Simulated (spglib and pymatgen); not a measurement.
## Tm3Ga5Ni structure problem

The cell below is in an arbitrary setting: basis, origin, orientation and order of atoms are not standard.

```cif
data_Ga5NiTm3
_chemical_formula_sum 'Ga5 Ni1 Tm3'
_space_group_name_H-M_alt 'P 1'
_space_group_IT_number 1
_cell_length_a 6.75916
_cell_length_b 7.93624
_cell_length_c 12.42402
_cell_angle_alpha 150.512
_cell_angle_beta 90.000
_cell_angle_gamma 64.796
loop_
_space_group_symop_operation_xyz
  'x, y, z'
loop_
_atom_site_label
_atom_site_type_symbol
_atom_site_fract_x
_atom_site_fract_y
_atom_site_fract_z
_atom_site_occupancy
Ga1 Ga 0.67773 0.37330 0.27427 1
Ga2 Ga 0.44249 0.84378 0.74475 1
Ga3 Ga 0.10916 0.27521 0.17618 1
Ga4 Ga 0.77583 0.94188 0.84284 1
Ga5 Ga 0.20725 0.60854 0.50951 1
Ni1 Ni 0.94249 0.60854 0.00951 1
Tm1 Tm 0.34829 0.60854 0.00951 1
Tm2 Tm 0.94249 0.20274 0.60371 1
Tm3 Tm 0.53669 0.01434 0.41531 1
```

Problem. Determine the space group and list the independent atoms.

Solution. Hexagonal, point group -6m2, Pearson symbol hP9; the primitive cell holds 9 atoms. Sites, in one of the equivalent choices of origin:

Space group P-62m (No. 189); a = 6.7592 Å, b = 6.7592 Å, c = 4.1591 Å, α = 90.00°, β = 90.00°, γ = 120.00°

| atom | site | symmetry | x | y | z |
|---|---|---|---|---|---|
| Tm | 3f | m2m | 0.0000 | 0.5942 | 0.0000 |
| Ga | 3g | m2m | 0.7648 | 0.7648 | 0.5000 |
| Ga | 2d | -6.. | 0.3333 | 0.6667 | 0.5000 |
| Ni | 1a | -62m | 0.0000 | 0.0000 | 0.0000 |

Coordinates from mp-1206164 of the Materials Project (computed, not measured). Analysis: spglib and pymatgen, 0.01 Å.
